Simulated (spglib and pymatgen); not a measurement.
## Ce(BRu)4: a form to analyse

This cell was written in a non-standard basis with a shifted origin.

```
Ce(BRu)4
1.0
   -3.75796    -3.75796    22.77378
   -3.75796     3.75796    -7.59126
   -7.51591     0.00000     0.00000
B Ce Ru
16 4 16
Cartesian
 -8.32038   2.18116   0.78744
 -5.97684  -0.16238   5.88452
 -5.97684   2.36026  -1.70674
 -8.32038  -1.57680  17.27141
 -9.73480   2.36026  -3.00819
 -4.56242   0.01672   2.08889
-11.89923  -0.16238  12.17433
 -9.55570  -1.57680  15.96996
 -2.21889  -0.16238   4.58307
 -4.38332  -1.39770  13.47578
 -8.14128  -1.39770  12.17433
 -5.79774   0.01672   0.78744
 -9.55570   0.01672   9.68015
 -5.79774  -1.57680   9.68015
 -8.14128  -0.16238  13.47578
 -8.32038   0.01672   8.37870
 -7.05906   1.09894   3.33598
-10.81702   1.09894   7.13161
-10.81702  -2.65902  18.51850
 -3.30110   1.09894  -0.45965
 -6.19962  -1.54734  17.58705
 -0.40259  -0.01274   0.47180
 -2.44166  -0.01274   2.40453
-11.67646  -0.01274   9.99579
 -9.70534   0.23949  11.85869
 -9.70534  -3.51847  21.38268
 -7.91850  -1.54734   9.99579
 -8.17074   0.23949   6.20016
 -6.19962   2.21062   0.47180
-11.67646  -1.54734  15.65432
 -4.41278   1.95839  -3.32383
 -5.94738  -1.79957  11.85869
 -8.17074   1.95839  -1.39110
 -4.41278   0.23949   4.26743
 -9.70534  -1.79957  13.79142
 -6.19962  -0.01274   8.06306
```

**Question.** Reduce this cell to its standard setting and name the space group.

**Answer.** Tetragonal, point group 4/mmm, Pearson symbol tI72; the primitive cell holds 36 atoms. Sites, in one of the equivalent choices of origin:

Space group I4₁/acd, origin choice 1 (No. 142); a = 7.5159 Å, b = 7.5159 Å, c = 15.1825 Å, α = 90.00°, β = 90.00°, γ = 90.00°

| atom | site | symmetry | x | y | z |
|---|---|---|---|---|---|
| Ce | 8b | 2.22 | 0.0000 | 0.0000 | 0.2500 |
| B | 32g | 1 | 0.1678 | 0.3560 | 0.1679 |
| Ru | 32g | 1 | 0.1144 | 0.1479 | 0.0613 |

Structure: Materials Project mp-1201565, relaxed with DFT. Worked out with spglib and pymatgen to 0.01 Å.
